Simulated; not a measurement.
# Random alloy of the zinc-blende GaP-InP line, x = 0.875 (64 atoms): relaxation and levels of theory

Which bonds does the relaxation leave, and how do the Kohn-Sham gap, forces and pressure change with k-mesh and functional?

Calculated with an electronic-structure code: Kohn-Sham DFT, PBE, PAW (set soft_2), plane waves; cutoff 420 eV, Γ point, fermi-dirac smearing of 0.025 eV.

**The cell**

The cell holds 64 atoms: 28 In, 32 P and 4 Ga. Cell: a = 11.807 Å, b = 11.807 Å, c = 11.807 Å, α = 90.0°, β = 90.0°, γ = 90.0°. It derives from GaP (zinc-blende GaP-InP) and InP, repeated 2×2×2. Zinc-blende GaP-InP: 64 atoms, 28 of 32 Ga sites given to In at random, cell and internal coordinates interpolated linearly between the end members (Vegard's rule); not relaxed, displaced by a Gaussian of 0.02 Å. Lattice constants are starting values near those of PBE.

Cell and atoms were relaxed with PBE. The walk converged after 4 steps by the program's count, with a largest force component of 0.00695 eV/Å; it began at an r.m.s. force component of 0.36 eV/Å. The edges went from 11.807, 11.807, 11.807 to 11.802, 11.814, 11.810 Å, and the volume from 25.721 to 25.730 Å³ an atom (+0.0 %).

The input of the reference single point:

```yaml
crystal:
  lattice:
    - [11.80245, 0.00013, 0.00012]
    - [0.00013, 11.81422, -0.00016]
    - [0.00012, -0.00016, 11.80976]
  atoms:
    - { symbol: In, position: [0.00258, 0.00243, 0.00478] }
    - { symbol: P, position: [0.12681, 0.12472, 0.14017] }
    - { symbol: Ga, position: [0.00274, 0.24726, 0.25074] }
    - { symbol: P, position: [0.1192, 0.36678, 0.36866] }
    [... 58 atom lines left out ...]
    - { symbol: In, position: [0.74804, 0.75313, 0.50024] }
    - { symbol: P, position: [0.87562, 0.87785, 0.62388] }
kpoints:
  mp_grid: { grid: [1, 1, 1] }
hamiltonian:
  xc: pbe
scf:
  occupations: { method: fermi_dirac, width: 0.025 }
output:
  forces: true
  stress: true
  populations: true
  dos:
    method: { smearing: { sigma: 0.08 } }
    de: 0.05
    projected: { site_lists: { Ga: [Ga], In: [In], P: [P] } }
  eigenvalues: true
  write_density: true
  write_potential: true
  volumetric_format: npy
```

**Bonds after relaxation**

Bonds by pair of elements; cutoffs follow the first minimum of g(r), held within bounds set by covalent radii, and pairs that aren't listed don't count as bonded:

```tsv
pair A-B	cutoff (Å)	bonds	mean length (Å)	spread (Å)	shortest (Å)	B about A	A about B
P-In	2.98	112	2.58	0.011	2.56	3.5	4
P-Ga	2.83	16	2.42	0.013	2.41	0.5	4
```

How many atoms have how many bonded neighbours:

```tsv
element	mean	4
Ga	4	4
In	4	28
P	4	32
```

**Levels of theory**

Single points at the relaxed geometry:

| functional | k-mesh | Kohn-Sham gap (eV) | pressure (GPa) | r.m.s. force component (eV/Å) | SCF cycles | time |
| --- | --- | --- | --- | --- | --- | --- |
| PBE | 1×1×1 | 0.496 | 0.00 | 0.002 | 8 | 22 s |
| PBE | 2×2×2 | 0.512 | -0.09 | 0.005 | 8 | 4.3 min |
| HSE06 | 1×1×1 | 1.320 | -1.86 | 0.016 | 24 | 7 min |
| r2SCAN | 1×1×1 | 0.932 | -1.75 | 0.006 | 9 | 56 s |
| PBEsol | 1×1×1 | 0.402 | -2.54 | 0.005 | 8 | 22 s |

The gap is that between the highest filled and lowest empty Kohn-Sham level on the run's k-points. Cutoffs: 420 eV for PBE, HSE06 and PBEsol; 500 eV for r2SCAN. Times come from shared hosts and are rough.

**Findings**

The Kohn-Sham gap is 0.50 eV with PBE on the 1×1×1 mesh and 0.51 eV on 2×2×2. On the 1×1×1 mesh HSE06 changes the gap by +0.82 eV against PBE. Carrying that shift over to the 2×2×2 mesh gives 0.51 + 0.82 = 1.34 eV, an estimate that takes the shift to be alike at all k-points. On the reference's mesh the gap changes with r2SCAN by +0.44 eV and PBEsol by -0.09 eV. Against the reference the pressure changes with HSE06 by -1.9 GPa, r2SCAN by -1.7 GPa and PBEsol by -2.5 GPa; a negative change means a smaller volume than PBE would take. The denser mesh moves the energy by -60.2 meV/atom and the pressure by -0.09 GPa, so the reference mesh, on which the relaxation ran, isn't converged.

Limits: All single points share the geometry relaxed with PBE. One random arrangement of the atoms on their sites. In some runs the program notes that it cut back its work space to fit the memory limit, the exchange threshold is loose for the stress and the SCF threshold is loose for the stress.

Wall times in the study that this comes from, which may hold more runs than are used here (In7GaP8, 64 atoms), all on 4 threads of Arm Neoverse V2, shared host:

| run | level | k-mesh | cutoff | wall time |
| --- | --- | --- | --- | --- |
| SCF | PBE | 1×1×1 | 420 eV | 12 s |
| cell relaxation | PBE | 1×1×1 | 420 eV | 58 s |
| SCF and DOS | PBE | 1×1×1 | 420 eV | 22 s |
| SCF and DOS | PBE | 2×2×2 | 420 eV | 4.3 min |
| SCF and DOS | HSE06 | 1×1×1 | 420 eV | 7 min |
| SCF and DOS | r2SCAN | 1×1×1 | 500 eV | 56 s |
| SCF and DOS | PBEsol | 1×1×1 | 420 eV | 22 s |

[Logs are printed without paths, hosts, clocks, repeated set-up lines and the standing remarks that a program may print on its own settings, such as how far it seeks lower states.]

[Hosts, paths, dates, database ids (printed as entryN), source tags and the programs' standing remarks are cut or masked in the printed files.]
